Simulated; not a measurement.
Input and output of a self-consistent single point for SrTe (Fm-3m, 2 atoms in the cell) (unnamed code).

Level of theory: PBE0, default PAW files made with PBE (plane waves; the unnamed code).

```
CELL_PARAMETERS angstrom
      0.00000     3.35583     3.35583
      3.35583     0.00000     3.35583
      3.35583     3.35583     0.00000
ATOMIC_POSITIONS crystal
  Sr 0.00000 0.00000 0.00000
  Te 0.50000 0.50000 0.50000
```

Reference input (self-consistent single point, DFT, PBE0, plane waves, default PAW files made with PBE): basis.ecutwfc = 420 eV; kpoints.mp_grid.grid = 6 6 6; hamiltonian.xc = pbe0; hamiltonian.pseudopotentials = {kind: paw} (the program's default PAW files); scf.occupations.method = gaussian; scf.occupations.width = 0.02 eV. This run's input differs from it in these lines:

Input for the unnamed code:
```diff
@@ -10,3 +10,3 @@
 basis:
-  ecutwfc: 420.0
+  ecutwfc: 335.0
 kpoints:
```

Log, with long lists cut:

```
   [... inner SCF lines left out ...]
SCF 1 stopped early in 2 iterations: F = -10527.673220 eV  dr2 = 6.10e-5
Functional: x = 0.75 pbe(κ = 0.804, μ = 0.2195149727645171) + 0.25 exact, c = pbe(β = 0.06672455060314922)
Exchange kernel: α = 0.2500, full range, Wigner–Seitz truncation, v(0) = 22310.1505 eV·Å³, q-mesh 6×6×6, nearest image of the exchange supercell L = 28.48 Å, …
SCF 2 stopped early in 6 iterations: F = -10533.977002 eV  dr2 = 1.04e-6
hybrid outer 1: dexx = +7.273e-3 eV, tail = 4.66e-5 eV
Exchange kernel: α = 0.2500, full range, Wigner–Seitz truncation, v(0) = 22310.1505 eV·Å³, q-mesh 6×6×6, nearest image of the exchange supercell L = 28.48 Å, …
SCF 3 converged in 4 iterations: F = -10533.977151 eV  dr2 = 1.99e-9
hybrid outer 2: dexx = +5.753e-7 eV, tail = 1.22e-8 eV, Δε = 1.38e-3 eV (about 4.45e-5 eV left of the loop's levels)
hybrid SCF converged: 2 outer / 10 inner (+2 warm-up), last move |dexx| = 5.75e-7 eV, tail = 1.22e-8 eV
Stability not checked (fock_operator)
Free energy (F): -10533.977151 eV
Frozen-core exchange: fock
Internal energy: -10533.977151 eV  (E = F + TS)
E sigma→0 (E₀):  -10533.977151 eV
Fermi energy:    7.206178 eV
--- Forces (eV/Å), atoms counted from 1 ---
  atom   1  Sr     0.00000000     0.00000000    -0.00000000
  atom   2  Te    -0.00000000     0.00000000    -0.00000000
--- Stress (GPa, compression-positive) ---
       -0.267319      -0.000000      -0.000000
        0.000000      -0.267319       0.000000
       -0.000000       0.000000      -0.267319
  P = ⅓ Tr σ = -0.2673 GPa (-2.673 kbar)
  The stress holds the Pulay correction. Without it, at fixed plane waves, as pw.x and ABINIT print it: P = -0.4567 GPa
```

The run converged, with 12 iterations in all over 3 SCF loops. Against the reference run the free energy rises by 3.1 meV/atom, the pressure stays at -0.27 GPa and the gap on the mesh stays at 3.146 eV.

The starting cell comes from a database of computed structures (which also holds hypothetical and non-ambient phases and stackings), without a prior relaxation at this level. Spin-orbit coupling is off. The unnamed code's pressure includes its estimate of the finite-basis (Pulay) stress. The cutoff lies below the one recommended for these files.
